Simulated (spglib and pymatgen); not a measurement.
# CdNi3C structure problem

```cif
data_CCdNi3
_chemical_formula_sum 'Cd1 Ni3 C1'
_space_group_name_H-M_alt 'Pm-3m'
_space_group_IT_number 221
_space_group_name_Hall '-P 4 2 3'
_cell_length_a 3.86616
_cell_length_b 3.86616
_cell_length_c 3.86616
_cell_angle_alpha 90.000
_cell_angle_beta 90.000
_cell_angle_gamma 90.000
loop_
_atom_site_label
_atom_site_type_symbol
_atom_site_symmetry_multiplicity
_atom_site_Wyckoff_symbol
_atom_site_fract_x
_atom_site_fract_y
_atom_site_fract_z
_atom_site_occupancy
Cd1 Cd 1 b 0.50000 0.50000 0.50000 1
Ni1 Ni 3 d 0.00000 0.00000 0.50000 1
C1 C 1 a 0.00000 0.00000 0.00000 1
```

**Question.** Which lines does a powder of this crystal give with Fe Kα radiation (λ = 1.93735 Å)?

**Answer.** Simulated powder pattern, Fe Kα, λ = 1.93735 Å (kinematic, ideal powder, no thermal factors, no anomalous dispersion; the 30 strongest lines at most, above 1 %, up to 2θ = 90°):

```json
[
 {"2θ (°)": "29.02", "d (Å)": "3.866", "I/Imax (%)": "5.2", "hkl": "(100)"},
 {"2θ (°)": "41.51", "d (Å)": "2.734", "I/Imax (%)": "11", "hkl": "(110)"},
 {"2θ (°)": "51.44", "d (Å)": "2.232", "I/Imax (%)": "100", "hkl": "(111)"},
 {"2θ (°)": "60.15", "d (Å)": "1.933", "I/Imax (%)": "53", "hkl": "(200)"},
 {"2θ (°)": "68.15", "d (Å)": "1.729", "I/Imax (%)": "2.5", "hkl": "(210)"},
 {"2θ (°)": "75.72", "d (Å)": "1.578", "I/Imax (%)": "3.7", "hkl": "(211)"}
]
```

Coordinates from mp-1206343 of the Materials Project (computed, not measured). Worked out with spglib and pymatgen to 0.01 Å.
